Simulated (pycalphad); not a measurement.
All values are pycalphad results on the COST 507 light-alloy database (1999) (1 atm), not direct measurements. The database dates from 1999; later assessments differ in places, in temperatures and in the compounds included.

Problem. How does the equilibrium phase assembly of Sn-69.7Zn (at.%) change on cooling from 900 K to 300 K?

Solution. 
```tsv
T (K)	phases above	phases below
637.7	liquid	hcp (Zn) + liquid
471.7	hcp (Zn) + liquid	bct (Sn) + hcp (Zn)
```
Changes were sought between steps of 20 K, so a narrower field can be missed.
